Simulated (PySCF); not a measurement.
Gas-phase reaction: Sb(CH3)3 + 3 CCl2 ⇌ SbCl5 + C4H6 (butadiene) + C2H3Cl

Energies from PySCF (xtb for GFN2), thermal terms from the rigid-rotor harmonic-oscillator model, ideal gas at 1 bar. † marks an energy on the PBE0/def2-TZVP geometry and frequencies; other levels use their own. All species are closed-shell singlets. Sb: scalar-relativistic def2 core potential, no spin-orbit coupling. The harmonic model lacks anharmonicity and excited electronic states, which grow with temperature; levels with a mode under 35 cm⁻¹ are left out. Internal rotation in C4H6 (butadiene) is treated as a harmonic vibration of one conformer, which makes the entropy rough. Soft modes under 120 cm⁻¹ make the harmonic entropy rough for Sb(CH3)3, SbCl5.

ΔH° and ΔS° at 298 K: BLYP/def2-TZVP† -893 kJ, -206 J/K; GFN2-xTB -986 kJ, -180 J/K; HF/def2-TZVP† -977 kJ, -206 J/K; M06-2X/def2-TZVP† -1012 kJ, -206 J/K.

Question: With the heat capacities included, give log10 K (1 bar) at 500, 600, 800, 1000, 2000 K from BLYP/def2-TZVP†, GFN2-xTB, HF/def2-TZVP†, M06-2X/def2-TZVP†.

Answer: 
```json
[
 {"T (K)": "500", "BLYP/def2-TZVP†": "82.5", "GFN2-xTB": "93.6", "HF/def2-TZVP†": "91.2", "M06-2X/def2-TZVP†": "94.9"},
 {"T (K)": "600", "BLYP/def2-TZVP†": "66.9", "GFN2-xTB": "76.4", "HF/def2-TZVP†": "74.2", "M06-2X/def2-TZVP†": "77.3"},
 {"T (K)": "800", "BLYP/def2-TZVP†": "47.4", "GFN2-xTB": "55.0", "HF/def2-TZVP†": "52.9", "M06-2X/def2-TZVP†": "55.2"},
 {"T (K)": "1000", "BLYP/def2-TZVP†": "35.8", "GFN2-xTB": "42.2", "HF/def2-TZVP†": "40.1", "M06-2X/def2-TZVP†": "42.0"},
 {"T (K)": "2000", "BLYP/def2-TZVP†": "12.5", "GFN2-xTB": "16.6", "HF/def2-TZVP†": "14.7", "M06-2X/def2-TZVP†": "15.6"}
]
```
